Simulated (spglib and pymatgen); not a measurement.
Space group P-31m (No. 162); a = b = 6.1385 Å, c = 6.3500 Å, α = β = 90.00°, γ = 120.00°

| atom | site | symmetry | x | y | z |
|---|---|---|---|---|---|
| Ti | 2c | 3.2 | 0.3333 | 0.6667 | 0.0000 |
| Cl | 6k | ..m | 0.3569 | 0.3569 | 0.2219 |

Problem. Generate every atomic position in the conventional cell.

Solution. 8 atoms, in fractional coordinates:

| atom | x | y | z |
|---|---|---|---|
| Ti | 0.3333 | 0.6667 | 0.0000 |
| Ti | 0.6667 | 0.3333 | 0.0000 |
| Cl | 0.0000 | 0.3569 | 0.7781 |
| Cl | 0.0000 | 0.6431 | 0.2219 |
| Cl | 0.3569 | 0.0000 | 0.7781 |
| Cl | 0.3569 | 0.3569 | 0.2219 |
| Cl | 0.6431 | 0.0000 | 0.2219 |
| Cl | 0.6431 | 0.6431 | 0.7781 |

Structure: Materials Project mp-567354, relaxed with DFT. Worked out with spglib and pymatgen to 0.01 Å.
